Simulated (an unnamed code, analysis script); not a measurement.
# Calculated records

```xyz
4
Lattice="0.000 2.861 2.861 2.861 0.000 2.861 2.861 2.861 0.000" Properties=species:S:1:pos:R:3 pbc="T T T" subject="Fixed-spin-moment curve of Mn3Si" method="PBE, PAW set soft_2; collinear runs at fixed total moment and in a field on the spins (and 5 further levels or steps)" program="unnamed code and analysis script 1" settings_of_one_run="cutoff 420 eV, 12×12×12 k-mesh, Fermi-Dirac occupations, smearing width 0.05 eV" notes="The program’s warnings: seeded moment not kept. The free run ended ferrimagnetic, so the fixed totals need not lie on its branch." state_of_the_free_run="ferrimagnetic" net_moment_of_the_free_run="1.00 μB" energy_of_the_free_run_from_the_state_without_spin="-575 meV a cell" lowest_of_the_fixed_moments_tried="M = 1 μB, -574 meV" dm_db_between_0_and_300_t="0.0126 μB a cell per 1000 T"
Mn    2.861    2.861    2.861
Mn    1.431    1.431    1.431
Mn    4.292    4.292    4.292
Si    0.000    0.000    0.000
```

Measured cost of this study's runs, whether or not they are used above (unnamed code, Mn3Si, 4 atoms), on shared hosts:

| run | level | k-mesh | cutoff | hardware | runs | wall time |
| --- | --- | --- | --- | --- | --- | --- |
| SCF | PBE, spin-polarised | 12×12×12 | 450.3 eV | 2 threads of Arm Neoverse N1 | 1 | 19 s |
| SCF | PBE, spin-polarised | 10×10×10 | 420 eV | 1 thread of Arm Neoverse N1 | 1 | 36 s |
| SCF, from a saved state | PBE, spin-polarised | 12×12×12 | 420 eV | 2 threads of Arm Neoverse N1 | 1 | 11 s |
| SCF | PBE | 12×12×12 | 420 eV | 1 thread of Arm Neoverse N1 | 2 | 9.1 to 11 s each |
| SCF | PBE, spin-polarised | 12×12×12 | 420 eV | 1 thread of Arm Neoverse N1 | 13 | 34 to 39 s each |

Each time is that of one step. Some steps read the files of earlier runs, which need not all be listed here.

[Logs and program files are shortened in this print: banners, set-up blocks, solver, clock and traceback lines can be left out without a mark of their own.]

[Logs are printed without paths, hosts, clocks, repeated set-up lines and the standing remarks that a program may print on its own settings, such as how far it seeks lower states.]

[Hosts, paths, dates, database ids (printed as entryN), source tags and the programs' standing remarks are cut or masked in the printed files.]
